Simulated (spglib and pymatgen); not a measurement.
## Te₆MoW₂: one structure

This cell was written in a non-standard basis with a shifted origin.

```xyz
9
Lattice="0.8842 3.3192 -0.9130 -5.1142 -7.2607 -31.3501 -3.3840 -0.7988 0.7370" Properties=species:S:1:pos:R:3 pbc="T T T"
Mo    -3.2774    -1.3136   -11.2601
Te    -1.5703     0.4628   -10.0670
Te    -3.9361    -2.8960   -24.5696
Te    -2.1395    -0.3453   -13.5563
Te    -4.1754    -2.5886   -16.7652
Te    -4.5064    -3.7056   -28.0651
Te    -4.7456    -3.3981   -20.2607
W     -5.6437    -4.6731   -25.7658
W     -3.0381    -1.6210   -19.0645
```

### Question
Reduce this cell to its standard setting and name the space group.

### Answer
Trigonal, point group 3m, Pearson symbol hP9; the primitive cell holds 9 atoms. Sites, in one of the equivalent choices of origin:

Space group P3m1 (No. 156); a = b = 3.554 Å, c = 32.584 Å, α = β = 90.00°, γ = 120.00°

| atom | site | symmetry | x | y | z |
|---|---|---|---|---|---|
| Te | 1a | 3m. | 0.0000 | 0.0000 | 0.4027 |
| Te | 1b | 3m. | 0.3333 | 0.6667 | 0.0600 |
| Te | 1b | 3m. | 0.3333 | 0.6667 | 0.5226 |
| Te | 1b | 3m. | 0.3333 | 0.6667 | 0.1713 |
| Te | 1b | 3m. | 0.3333 | 0.6667 | 0.6341 |
| Te | 1a | 3m. | 0.0000 | 0.0000 | 0.2912 |
| Mo | 1a | 3m. | 0.0000 | 0.0000 | 0.1156 |
| W | 1a | 3m. | 0.0000 | 0.0000 | 0.5783 |
| W | 1b | 3m. | 0.3333 | 0.6667 | 0.3470 |

Structure: Materials Project mp-1025678, relaxed with DFT. Analysis: spglib and pymatgen, 0.01 Å.
